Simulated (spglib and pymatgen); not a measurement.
Space group P6₃/mmc (No. 194); a = b = 5.850 Å, c = 25.071 Å, α = β = 90.00°, γ = 120.00°

| atom | site | symmetry | x | y | z |
|---|---|---|---|---|---|
| Ba | 4f | 3m. | 0.3333 | 0.6667 | 0.1709 |
| Ba | 4f | 3m. | 0.6667 | 0.3333 | 0.0822 |
| Ba | 2d | -6m2 | 0.6667 | 0.3333 | 0.2500 |
| Ru | 4e | 3m. | 0.0000 | 0.0000 | 0.1938 |
| Cl | 4f | 3m. | 0.3333 | 0.6667 | 0.0459 |
| O | 6h | mm2 | 0.1504 | 0.3009 | 0.2500 |
| O | 12k | .m. | 0.3193 | 0.1597 | 0.1560 |

Primitive lattice vectors (Å):
```
 5.8501   0.0000   0.0000
-2.9250   5.0663   0.0000
 0.0000   0.0000  25.0712
```

Question: Compute the reciprocal basis b1, b2, b3 (a_i·b_j = 2π δ_ij).

Answer: rows in 1/Å:
```
1.0740  0.6201  0.0000
0.0000  1.2402  0.0000
0.0000  0.0000  0.2506
```

Zone volume 0.3338 Å⁻³.

Question: How many irreducible k-points remain of a Γ-centred 6×6×1 mesh, with time reversal?

Answer: 7 of 36.

Question: Which high-symmetry points and path would a band plot use?

Answer: Several could match; the one computed here: the path of Hinuma et al. (seekpath, lattice type hP2): Γ–M, M–K, K–Γ, Γ–A, A–L, L–H, H–A, L–M, H–K.

```tsv
point	k1	k2	k3
Γ	0.0000	0.0000	0.0000
M	0.5000	0.0000	0.0000
K	0.3333	0.3333	0.0000
A	0.0000	0.0000	0.5000
L	0.5000	0.0000	0.5000
H	0.3333	0.3333	0.5000
```

Coordinates from mp-556443 of the Materials Project (computed, not measured). Worked out with spglib and pymatgen to 0.01 Å.
